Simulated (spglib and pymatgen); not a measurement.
This cell was written in a non-standard basis with a shifted origin.

```yaml
crystal:
  lattice:
    - [-5.53306, -1.12964, -4.75145]
    - [5.28675, -12.62083, 8.30738]
    - [-5.16011, 14.04783, -2.78053]
  atoms:
    - { symbol: Cu, position: [0.87590, 0.63241, 0.35842] }
    - { symbol: Cu, position: [0.10530, 0.85101, 0.98082] }
    - { symbol: Cu, position: [0.64650, 0.41381, 0.73602] }
    - { symbol: Cu, position: [0.87590, 0.13241, 0.35842] }
    - { symbol: Cu, position: [0.83890, 0.10621, 0.73602] }
    - { symbol: Cu, position: [0.91290, 0.15861, 0.98082] }
    - { symbol: H, position: [0.10900, 0.00551, 0.28952] }
    - { symbol: H, position: [0.22500, 0.62151, 0.28952] }
    - { symbol: H, position: [0.64280, 0.25931, 0.42732] }
    - { symbol: H, position: [0.52680, 0.64331, 0.42732] }
    - { symbol: Mo, position: [0.48680, 0.36521, 0.93732] }
    - { symbol: Mo, position: [0.17900, 0.55741, 0.93732] }
    - { symbol: Mo, position: [0.26500, 0.89961, 0.77952] }
    - { symbol: Mo, position: [0.57280, 0.70741, 0.77952] }
    - { symbol: O, position: [0.11660, 0.80951, 0.81312] }
    - { symbol: O, position: [0.45140, 0.29901, 0.39712] }
    - { symbol: O, position: [0.90640, 0.28141, 0.62022] }
    - { symbol: O, position: [0.72020, 0.81431, 0.56722] }
    - { symbol: O, position: [0.30040, 0.96581, 0.31972] }
    - { symbol: O, position: [0.67180, 0.86471, 0.81312] }
    - { symbol: O, position: [0.63520, 0.45531, 0.90372] }
    - { symbol: O, position: [0.97780, 0.89671, 0.14962] }
    - { symbol: O, position: [0.61980, 0.25781, 0.09662] }
    - { symbol: O, position: [0.61870, 0.27681, 0.91122] }
    - { symbol: O, position: [0.43550, 0.59361, 0.91122] }
    - { symbol: O, position: [0.13310, 0.98801, 0.80562] }
    - { symbol: O, position: [0.55620, 0.72161, 0.31972] }
    - { symbol: O, position: [0.13200, 0.00701, 0.62022] }
    - { symbol: O, position: [0.84540, 0.98341, 0.09662] }
    - { symbol: O, position: [0.77400, 0.36811, 0.56722] }
    - { symbol: O, position: [0.08000, 0.40011, 0.90372] }
    - { symbol: O, position: [0.31630, 0.67121, 0.80562] }
    - { symbol: O, position: [0.19560, 0.54321, 0.39712] }
    - { symbol: O, position: [0.03160, 0.45051, 0.14962] }
```

Q: Determine the space group and list the independent atoms.

A: Monoclinic, point group 2/m, Pearson symbol mP34; the primitive cell holds 34 atoms. Sites, in one of the equivalent choices of origin:

Space group P2₁/c (No. 14); a = 5.470 Å, b = 14.205 Å, c = 7.380 Å, α = γ = 90.00°, β = 129.90°

| atom | site | symmetry | x | y | z |
|---|---|---|---|---|---|
| Cu | 2a | -1 | 0.0000 | 0.0000 | 0.0000 |
| Cu | 4e | 1 | 0.3776 | 0.5962 | 0.0108 |
| H | 4e | 1 | 0.0689 | 0.0580 | 0.3600 |
| Mo | 4e | 1 | 0.4211 | 0.3461 | 0.3781 |
| O | 4e | 1 | 0.4547 | 0.2224 | 0.4364 |
| O | 4e | 1 | 0.4472 | 0.0916 | 0.0984 |
| O | 4e | 1 | 0.0387 | 0.3721 | 0.0911 |
| O | 4e | 1 | 0.2618 | 0.8872 | 0.1185 |
| O | 4e | 1 | 0.2088 | 0.0269 | 0.3376 |

Coordinates from mp-696778 of the Materials Project (computed, not measured). (spglib and pymatgen; tolerance 0.01 Å.)
